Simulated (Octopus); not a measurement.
# hydrogen bromide (HBr): dipole polarisability

```xyz
2

Br     0.0000     0.0000     0.7148
H      0.0000     0.0000    -0.7148
```
Charge 0, spin multiplicity 1.
The geometry was relaxed with LDA in Octopus (forces under 0.06 eV/Å on a finer grid). It is a stationary point with the symmetry of its GFN2-xTB start, without a frequency check.

Level: Sternheimer linear response, adiabatic LDA. Code: Octopus 16.4. Numerical set-up: grid spacing 0.2 Å, spheres of 5 Å around the atoms; Troullier-Martins for H / PseudoDojo for Br. Spin-orbit coupling is left out.

### Question
Give the static polarisability tensor in the frame of these coordinates (Å³), and its mean.

### Answer
```
3.67  0.00  0.00
0.00  3.67  0.00
0.00  0.00  3.92
```
Mean 3.76 Å³ = 25.4 bohr³.

### Question
How does the mean change with photon energy below the first excitation?

### Answer
3.89 Å³ at 2.10 eV (+3.5 %).

### Question
And the first hyperpolarisability β∥ along the dipole moment, in atomic units (Taylor convention, β∥ = (1/5) Σᵢ (βzii + βizi + βiiz) with z along the dipole)?

### Answer
static -9.4. No wider box was run for it, and β converges more slowly with the radius than α.

In a box wider by 1.5 Å the mean becomes 3.78 Å³.
